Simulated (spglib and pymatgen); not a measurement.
Simulated powder pattern, Cu Kα1, λ = 1.54056 Å (kinematic, ideal powder, no thermal factors, no anomalous dispersion; the 14 strongest lines at most, above 1 %, up to 2θ = 90°):

| 2θ (°) | I/Imax (%) |
|---|---|
| 22.36 | 67 |
| 25.90 | 72 |
| 27.03 | 32 |
| 28.08 | 100 |
| 33.50 | 26 |
| 34.46 | 22 |
| 34.93 | 69 |
| 34.95 | 39 |
| 38.64 | 36 |
| 44.59 | 28 |
| 50.69 | 29 |
| 60.26 | 33 |
| 61.32 | 20 |
| 63.81 | 30 |

Question: To which candidate does the pattern belong?
A. V2Ge(O2F)2, Pnma (No. 62), a = 9.5038 Å, b = 9.1485 Å, c = 4.9776 Å, α = β = γ = 90.00°
B. Al2Ge(O2F)2, Pnma (No. 62), a = 9.0874 Å, b = 8.6317 Å, c = 4.8179 Å, α = β = γ = 90.00°
C. Li2VGeO5, P4/nmm, origin choice 1 (No. 129), a = b = 6.5984 Å, c = 4.6074 Å, α = β = γ = 90.00°
D. Li2VO2F, P-3m1 (No. 164), a = b = 2.9761 Å, c = 14.5180 Å, α = β = 90.00°, γ = 120.00°

Answer: A, V2Ge(O2F)2, Pnma (No. 62), a = 9.5038 Å, b = 9.1485 Å, c = 4.9776 Å, α = β = γ = 90.00°

Other candidates: Li2VGeO5, DFT-relaxed, Materials Project mp-18809; Li2VO2F, DFT-relaxed, Materials Project mp-753128; Al2Ge(O2F)2, DFT-relaxed, Materials Project mp-561437.

Coordinates from mp-558123 of the Materials Project (computed, not measured). By spglib and pymatgen, symprec 0.01 Å.
